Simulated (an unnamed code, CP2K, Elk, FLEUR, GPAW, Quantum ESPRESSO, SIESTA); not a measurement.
# Code comparison for BaZnAsF (P1, 8 atoms in the cell)

Self-consistent single point, at a second geometry (lattice scaled by 0.98). First geometry:

```
BaZnAsF
1.0
    4.29923     0.00000     0.00000
    0.00000     4.29923     0.00000
    0.00000     0.00000     9.62169
Ba Zn As F
2 2 2 2
Cartesian
 -0.02786   2.33053   7.95242
  2.21567  -0.08286   1.69319
  2.21420   2.22958   4.70470
  0.04196  -0.03780   4.90469
  0.04393   2.07501   3.28666
  1.94148  -0.03272   6.30300
  2.07229   2.19876  -0.00748
  0.09677  -0.08206   0.02789
```

Shared settings, as the unnamed code writes them: kpoints.mp_grid.grid = 3 3 2; scf.occupations.method = fermi_dirac; scf.occupations.width = 0.0007 Ry. Potentials and cutoffs stand in the table.

```json
[
 {"code": "FLEUR", "model": "LDA (Perdew-Zunger), all-electron FLAPW (FLEUR), scalar-relativistic valence", "ΔF from the first geometry (meV/atom)": "-34.9", "largest force (eV/Å)": "1.337", "gap on the mesh (eV)": "0.298", "cutoff": "Kmax 3.9 1/bohr"},
 {"code": "Elk", "model": "LDA (PW92), all-electron FP-LAPW, Elk's shipped species files, default APW+lo basis", "ΔF from the first geometry (meV/atom)": "-38.0", "largest force (eV/Å)": "–", "gap on the mesh (eV)": "0.288", "cutoff": "rgkmax 7"},
 {"code": "Quantum ESPRESSO", "model": "LDA (PZ), GBRV 1.5 ultrasoft (LDA) pseudopotentials", "ΔF from the first geometry (meV/atom)": "-29.4", "largest force (eV/Å)": "1.340", "gap on the mesh (eV)": "0.285", "cutoff": "50 Ry"},
 {"code": "unnamed code", "model": "LDA (PW92), PAW files made with PBE", "ΔF from the first geometry (meV/atom)": "-34.2", "largest force (eV/Å)": "1.299", "gap on the mesh (eV)": "0.292", "cutoff": "30.9 Ry"},
 {"code": "GPAW", "model": "LDA (Perdew-Wang 92), GPAW PAW datasets LDA (gpaw-data 1.0.1)", "ΔF from the first geometry (meV/atom)": "-30.1", "largest force (eV/Å)": "1.303", "gap on the mesh (eV)": "0.290", "cutoff": "900 eV"},
 {"code": "SIESTA", "model": "LDA PW92, numerical atomic orbitals TZP, PseudoDojo LDA standard norm-conserving potentials (rewritten from UPF to PSML)", "ΔF from the first geometry (meV/atom)": "-37.4", "largest force (eV/Å)": "1.734", "gap on the mesh (eV)": "0.634", "cutoff": "grid 300 Ry"},
 {"code": "CP2K", "model": "LDA (Pade form), GPW, DZVP-MOLOPT-SR-GTH basis, GTH-PADE potentials (GTH_POTENTIALS)", "ΔF from the first geometry (meV/atom)": "-23.6", "largest force (eV/Å)": "–", "gap on the mesh (eV)": "0.352", "cutoff": "grid 600 Ry"}
]
```

Size of the force on each atom (eV/Å): Sizes of forces hide their directions.

| code | Ba1 | Ba2 | Zn3 | Zn4 | As5 | As6 | F7 | F8 |
|---|---|---|---|---|---|---|---|---|
| FLEUR | 1.125 | 1.011 | 0.508 | 1.337 | 0.343 | 1.244 | 0.369 | 0.519 |
| Quantum ESPRESSO | 1.093 | 0.934 | 0.512 | 1.340 | 0.331 | 1.262 | 0.375 | 0.545 |
| unnamed code | 1.112 | 1.003 | 0.500 | 1.299 | 0.344 | 1.212 | 0.353 | 0.492 |
| GPAW | 1.115 | 0.952 | 0.505 | 1.303 | 0.384 | 1.229 | 0.379 | 0.550 |
| SIESTA | 1.312 | 0.787 | 0.602 | 1.555 | 0.237 | 1.734 | 0.414 | 0.654 |

A dash marks a value that a program does not give, or that is left out as unsure.

Gaps are read on the mesh.

The spread over the programs that give each value: ΔF from the first geometry within 14.4 meV/atom; largest force within 0.435 eV/Å; gap on the mesh within 0.349 eV.

SIESTA and CP2K use small atom-centred bases, whose incompleteness enters pressures, forces and empty levels differently from a plane-wave cutoff. FLEUR and Elk treat all electrons, but the usual bases taken here (sphere radii, linearisation, local orbitals, empty states) were not tested for convergence, so the values are no reference for the others. The same LDA comes in different parametrisations, which differ slightly. In the pressure, CP2K (by 1.29) lies more than 1 GPa from the median of the plane-wave programs. In the gap, SIESTA (by 0.344) lies more than 0.12 eV from the median of the plane-wave programs. In the force vectors, FLEUR (by 0.092), the unnamed code (by 0.111) and SIESTA (by 0.506) lie more than 0.08 eV/Å from the median of the plane-wave programs.

The shared mesh is coarse (it stands for a supercell whose shortest vector is 13 Å), so the values are not converged in it.

The starting cell comes from a database of computed structures (which also holds hypothetical and non-ambient phases and stackings), without a prior relaxation at this level. Its atoms were displaced at random from the sites of space group no. 129. For this run, on top of that: lattice scaled by 0.98.

Keys are those of the unnamed code.
